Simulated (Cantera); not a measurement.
Predominance diagram of Li at 900 K against the partial pressures of O₂ and F₂ (log10, bar). Source: NASA polynomial tables (part measured, part estimated), evaluated in Cantera. Candidates: Li(l), LiF(s), Li₂O(s). Only these pure phases compete in this equilibrium. Not in the tables: the peroxide.

### Question
Which phase is stable at these pairs, and which metal-bearing vapour leads over it? (-19.2, -28.3); (-28, -2.7); (-10.5, -6.3); (-8.8, -13.7); (-1.8, -21); (-8.8, -2.7); (-24.5, -35.7)

### Answer
```tsv
log p(O₂)	log p(F₂)	phase	chief vapour	log p (bar)
-19.2	-28.3	LiF(s)	Li₂F₂	-7.7
-28	-2.7	LiF(s)	Li₂F₂	-7.7
-10.5	-6.3	LiF(s)	Li₂F₂	-7.7
-8.8	-13.7	LiF(s)	Li₂F₂	-7.7
-1.8	-21	LiF(s)	Li₂F₂	-7.7
-8.8	-2.7	LiF(s)	Li₂F₂	-7.7
-24.5	-35.7	LiF(s)	Li₂F₂	-7.7
```
